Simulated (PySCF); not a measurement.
Gas-phase reaction: ClO + HO₂ ⇌ HCl + O₃

Computed with PySCF and rigid-rotor harmonic-oscillator thermochemistry at 1 bar. 'Table' is the NASA 1993 thermochemical table (part measured, part estimated). After a fit of one offset per element over all species, the range-separated, M06-2X, PBE0/def2-QZVP and CCSD(T)/def2-TZVPP enthalpies, where run, lie to one side of the table for O₃ (+19 kJ/mol): a fault of the table's entry, another state or a shared error of the levels is possible; this was not checked at source. † marks an energy on the PBE0/def2-TZVP geometry and frequencies. Open shells (unrestricted): ClO (multiplicity 2, electronic degeneracy 4), HO₂ (multiplicity 2); the rest are closed-shell singlets. Spin-orbit splitting is ignored; it lowers the true energy and changes the entropy of ClO. B3LYP is the form with VWN-RPA correlation. For this reaction the table lies outside the span of B3LYP, M06-2X, PBE0, r2SCAN, ωB97M-V, ωB97X-V in their largest bases here; which side is off was not settled. The harmonic model lacks anharmonicity and excited electronic states, which grow with temperature; levels with a mode under 35 cm⁻¹ are left out. Strong static correlation: O₃. The table's entry may be an old estimate for ClO, HO₂ (not checked at source).

log10 K (1 bar standard state):

| T (K) | table | B3LYP/def2-TZVP† | M06-2X/def2-TZVP† | PBE0/def2-QZVP† | r2SCAN/def2-TZVP† | LDA/def2-TZVP† |
|---|---|---|---|---|---|---|
| 500 | 5.2 | -0.1 | -1.9 | -0.4 | 2.1 | 9.0 |
| 600 | 4.1 | -0.3 | -1.8 | -0.6 | 1.5 | 7.2 |
| 1400 | 0.9 | -1.0 | -1.7 | -1.2 | -0.2 | 2.2 |
| 2000 | 0.3 | -1.2 | -1.6 | -1.3 | -0.6 | 1.1 |
| 2500 | 0.0 | -1.3 | -1.6 | -1.3 | -0.8 | 0.6 |
Ten kJ in ΔG° is worth 1.04 decades in K at 500 K and 0.21 at 2500 K.
